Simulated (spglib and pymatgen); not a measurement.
NbZn$_{3}$ is taken in the cubic space group Pm-3m (No. 221), the Cu3Au type structure, Pearson symbol cP4. Conventional cell: a = 3.910 Å, b = 3.910 Å, c = 3.910 Å, α = 90.00°, β = 90.00°, γ = 90.00°. Nb on 1a is coordinated by 12 Zn at 2.765 Å and 6 Nb at 3.910 Å. Zn on 3c has 8 Zn at 2.765 Å and 4 Nb at 2.765 Å (cuboctahedral). (Neighbours: up to the widest gap in distance over summed covalent radii, below 1.35, at either atom.)

Question: Which lines does a powder of this crystal give with Ag Kα radiation (λ = 0.560885 Å)?

Answer: Simulated powder pattern, Ag Kα, λ = 0.560885 Å (kinematic, ideal powder, no thermal factors, no anomalous dispersion; the 30 strongest lines at most, above 1 %, up to 2θ = 30°):

```csv
2θ (°),d (Å),I/Imax (%),hkl
8.23,3.910,1.9,(100)
11.64,2.765,1.5,(110)
14.27,2.257,100,(111)
16.50,1.955,50,(200)
23.41,1.382,35,(220)
27.52,1.179,40,(311)
28.77,1.129,11,(222)
```

Coordinates from mp-953 of the Materials Project (computed, not measured). By spglib and pymatgen, symprec 0.01 Å.
